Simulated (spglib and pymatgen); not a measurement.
```
CELL_PARAMETERS angstrom
     -2.19516     2.19516     5.16075
      2.19516    -2.19516     5.16075
      2.19516     2.19516    -5.16075
ATOMIC_POSITIONS crystal
  Nd 0.00000 0.00000 0.00000
  Ni 0.25000 0.75000 0.50000
  Ni 0.75000 0.25000 0.50000
  Sn 0.63777 0.63777 0.00000
  Sn 0.36223 0.36223 0.00000
```

Problem. Compute the reciprocal basis b1, b2, b3 (a_i·b_j = 2π δ_ij).

Solution. rows in 1/Å:
```
0.0000  1.4311  0.6087
1.4311  0.0000  0.6087
1.4311  1.4311  0.0000
```

Zone volume 2.494 Å⁻³.

Problem. Reduce the Γ-centred 14×14×14 Monkhorst–Pack mesh by symmetry and time reversal: how many points are left?

Solution. 244 of 2744.

Problem. Which high-symmetry points and path would a band plot use?

Solution. Several could match; the one computed here: the path of Hinuma et al. (seekpath, lattice type tI2): Γ–X, X–P, P–N, N–Γ, Γ–M, M–S, S_0–Γ, X–R, G–M.

```csv
point,k1,k2,k3
Γ,0.0000,0.0000,0.0000
X,0.0000,0.0000,0.5000
P,0.2500,0.2500,0.2500
N,0.0000,0.5000,0.0000
M,0.5000,0.5000,-0.5000
S,0.2952,0.7048,-0.2952
S_0,-0.2952,0.2952,0.2952
R,-0.0905,0.0905,0.5000
G,0.5000,0.5000,-0.0905
```

Coordinates from mp-569860 of the Materials Project (computed, not measured). By spglib and pymatgen, symprec 0.01 Å.
